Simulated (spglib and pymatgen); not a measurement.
Simulated powder pattern, Cu Kα1, λ = 1.54056 Å (kinematic, ideal powder, no thermal factors, no anomalous dispersion; the 14 strongest lines at most, above 1 %, up to 2θ = 90°):

| 2θ (°) | I/Imax (%) |
|---|---|
| 20.41 | 67 |
| 23.54 | 15 |
| 29.01 | 46 |
| 31.35 | 100 |
| 37.69 | 42 |
| 41.50 | 17 |
| 46.67 | 32 |
| 48.26 | 22 |
| 52.81 | 12 |
| 52.91 | 26 |
| 57.20 | 14 |
| 65.49 | 15 |
| 69.30 | 20 |
| 73.18 | 14 |

Task: To which candidate does the pattern belong?
A. TePb, Fm-3m (No. 225), a = b = c = 6.5418 Å, α = β = γ = 90.00°
B. HgS, F-43m (No. 216), a = b = c = 5.9393 Å, α = β = γ = 90.00°
C. BeS, F-43m (No. 216), a = b = c = 4.8703 Å, α = β = γ = 90.00°
D. PbS2, I4/mcm (No. 140), a = b = 6.1499 Å, c = 7.5532 Å, α = β = γ = 90.00°

Result: D, PbS2, I4/mcm (No. 140), a = b = 6.1499 Å, c = 7.5532 Å, α = β = γ = 90.00°

Other candidates: BeS, DFT-relaxed, Materials Project mp-422; HgS, DFT-relaxed, Materials Project mp-1123; TePb, DFT-relaxed, Materials Project mp-19717.

The structure is the DFT-relaxed one (GGA, GGA+U or r2SCAN) of Materials Project entry mp-1025039. Worked out with spglib and pymatgen to 0.01 Å.
